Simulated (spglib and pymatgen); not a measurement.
**Mg(BH4)2 in P4₂nm**

Space group P4₂nm (No. 102); a = 5.649 Å, b = 5.649 Å, c = 6.041 Å, α = 90.00°, β = 90.00°, γ = 90.00°

| atom | site | symmetry | x | y | z |
|---|---|---|---|---|---|
| Mg | 2a | 2.mm | 0.0000 | 0.0000 | 0.9997 |
| B | 4c | ..m | 0.2606 | 0.2606 | 0.2441 |
| H | 8d | 1 | 0.1996 | 0.4597 | 0.3030 |
| H | 4c | ..m | 0.1204 | 0.1204 | 0.3234 |
| H | 4c | ..m | 0.2665 | 0.2665 | 0.0439 |

Decompose the zone-centre vibrations into irreducible representations and say which are IR or Raman active.

Point group 4mm, 22 atoms in the primitive cell, 66 modes. Γ = 10A1 + 6A2 + 6B1 + 10B2 + 17E. Acoustic: A1 + E. IR active: 9A1 + 16E. Raman active: 9A1 + 6B1 + 10B2 + 16E. Silent: 6A2. (Labels as in phonopy's character tables, standard setting.)

Structure: Materials Project mp-1192119, relaxed with DFT. By spglib and pymatgen, symprec 0.01 Å.
